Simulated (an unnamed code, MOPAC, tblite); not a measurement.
Bond stretch in HCl, singlet.

Levels of theory: PM3, restricted, heats of formation (MOPAC); GFN2-xTB, 300 K electronic temperature (tblite); UCCSD(T) = CCSD(T) on UHF/cc-pVDZ, frozen core in the unnamed code; UKS-PBE = unrestricted PBE/cc-pVDZ in the unnamed code; NEVPT4(SD) = FIC NEVPT4(SD) on CASSCF(8,5)/cc-pVDZ, frozen core run with the unnamed code.

Energies are in kJ/mol, each relative to the lowest point of its own curve near equilibrium.

```csv
R / Å,PM3,GFN2-xTB,UCCSD(T),UKS-PBE,NEVPT4(SD)
0.94,288.8,303.5,396.9,402.6,396.7
1.01,153.4,152.3,217.5,223.7,217.4
1.09,60.6,59.4,93.5,99.2,93.5
1.15,22.9,23.5,40.4,44.9,40.5
1.21,4.6,5.7,11.6,14.4,11.6
1.25,0.2,0.8,2.6,4.0,2.6
1.28,0.0,0.0,0.0,0.3,0.0
1.32,2.9,1.9,1.2,0.0,1.2
1.35,7.1,5.1,5.0,2.6,4.9
1.39,14.7,11.3,13.1,9.1,12.9
1.50,46.0,37.0,48.0,39.6,47.7
1.56,68.8,54.6,71.8,61.3,71.4
1.72,147.0,107.6,140.9,126.7,140.2
1.92,261.6,177.1,225.8,209.6,222.1
2.14,373.1,248.0,302.1,290.9,293.7
2.32,447.8,297.7,349.3,342.4,335.6
2.60,543.8,358.1,390.8,385.1,375.7
2.81,601.1,390.8,402.4,402.1,391.7
3.10,661.5,420.1,407.8,415.9,402.7
3.47,714.6,—,409.8,425.0,407.9
3.86,751.7,—,410.3,429.7,409.7
4.48,788.6,—,410.6,432.7,410.3
5.04,809.9,—,410.6,433.5,410.4
```

At the longest distance, 5.04 Å, PM3 lies highest above its minimum (809.9 kJ/mol) and NEVPT4(SD) lowest (410.4 kJ/mol).

A dash means that the run gave no value there, or that the column was ended at a point which the program doubted or which failed a test of continuity chosen for this set; such a test can also cut sound points.

The restricted form behind PM3 keeps the bonding electrons paired and can't separate into open-shell fragments. The unrestricted determinant behind UCCSD(T) is spin-contaminated at 1.92 to 5.04 Å (<S²> up to 1.0, against 0.00 for a pure singlet). The unrestricted determinant behind UKS-PBE is spin-contaminated at 2.32 to 5.04 Å (<S²> up to 1.0, against 0.00 for a pure singlet).
